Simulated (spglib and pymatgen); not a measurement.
LiCaGe2: one structure

LiCaGe2: orthorhombic, a = 8.0211 Å, b = 3.9090 Å, c = 10.7021 Å, α = 90.00°, β = 90.00°, γ = 90.00°.

Question: Give the spacings of the planes (323) and (3 2 -2) and the angle between them.

Answer: d(323) = 1.443 Å, d(3 2 -2) = 1.513 Å, angle between normals 40.3°; both lie in the zone [-2 3 0].

Question: Give the spacings of the planes (-2 2 3) and (211) and the angle between them.

Answer: d(-2 2 3) = 1.576 Å, d(211) = 2.708 Å, angle between normals 66.1°; both lie in the zone [-1 8 -6].

Question: Compute d for (302) and (011) and their interplanar angle.

Answer: d(302) = 2.392 Å, d(011) = 3.672 Å, angle between normals 81.2°; both lie in the zone [-2 -3 3].

Coordinates from mp-13917 of the Materials Project (computed, not measured). Worked out with spglib and pymatgen to 0.01 Å.
